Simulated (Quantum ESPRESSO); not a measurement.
Habitual settings against a tight run: SnI2 (P1, 6 atoms in the cell)

Self-consistent single point.

```
SnI2
1.0
    7.58388     0.00000     0.00000
    0.00000     7.58388     0.00000
    0.00000     0.00000     4.61946
Sn I
2 4
Direct
  0.01986   0.00278   0.00027
  0.49518   0.50686   0.51110
  0.29824   0.29948   0.00947
  0.68778   0.69700   0.00696
  0.20593   0.78938   0.50018
  0.79301   0.20449   0.47202
```

Computed with LDA (PZ), GBRV 1.5 ultrasoft (LDA) pseudopotentials (plane waves; Quantum ESPRESSO).

Base settings: ecutwfc = 40 Ry; ecutrho = 200 Ry; occupations = smearing; smearing = gaussian; degauss = 0.000734986 Ry; potentials = {Sn: sn_lda_v1.4.uspp.F.UPF, I: i_lda_v1.uspp.F.UPF}; K_POINTS = automatic 2 2 4 1 1 1; conv_thr = 1e-11 Ry.

Tight run (finer mesh or higher cutoff; not a proven limit): ecutwfc: 40 Ry → 56 Ry; ecutrho: 200 Ry → 280 Ry; conv_thr: 1e-11 Ry → 7.3e-11 Ry; K_POINTS: automatic 2 2 4 1 1 1 → automatic 3 3 6 1 1 1. It gave top of the valence band (on the code's own zero) 2.93 eV; gap on the k-point mesh 1.63 eV; pressure -1.80 GPa; largest force (vector length) 0.394 eV/Å.

Quick runs, as changes from the base:
- A: the base itself
- B: ecutwfc: 40 Ry → 24 Ry; ecutrho: 200 Ry → 120 Ry; K_POINTS: automatic 2 2 4 1 1 1 → automatic 1 1 1 1 1 1
- C: ecutwfc: 40 Ry → 24 Ry; ecutrho: 200 Ry → 120 Ry; smearing: gaussian → fermi-dirac; degauss: 0.000734986 Ry → 0.036749 Ry; K_POINTS: automatic 2 2 4 1 1 1 → automatic 3 3 3 1 1 1

Energies are extrapolated to zero smearing width, which holds to low order in the width alone (under cold and Methfessel-Paxton smearing the free energy itself is taken).

Dashes: time of B, under 30 s.

The count of work is k-points × plane waves × bands × iterations; it is no time. Core times come from one kind of shared machine and are given to one figure; runs under 30 s give none.

The starting cell comes from a database of computed structures (which also holds hypothetical and non-ambient phases and stackings), without a prior relaxation at this level. Its atoms were displaced at random from the sites of space group no. 136. Spin-orbit coupling is off. The shifted mesh does not hold Γ, so a gap read on it misses any band edge there.

| run | energy less tight (meV/atom) | pressure less tight (GPa) | largest miss in a force vector (eV/Å) | count of work / tight | core time / tight (rough) |
|---|---|---|---|---|---|
| A | 44.5 | 0.16 | 0.010 | 0.18 | 0.2 |
| B | -75.7 | -9.35 | 0.333 | 0.010 | – |
| C | 640.4 | -5.00 | 0.112 | 0.16 | 0.2 |

Among the runs at the tight run's level, the energy misses run from 44.5 to 640.4 meV/atom.

Left out of this page: 3 runs of the series outside the window shown, repeating another row's setting, or not comparable.
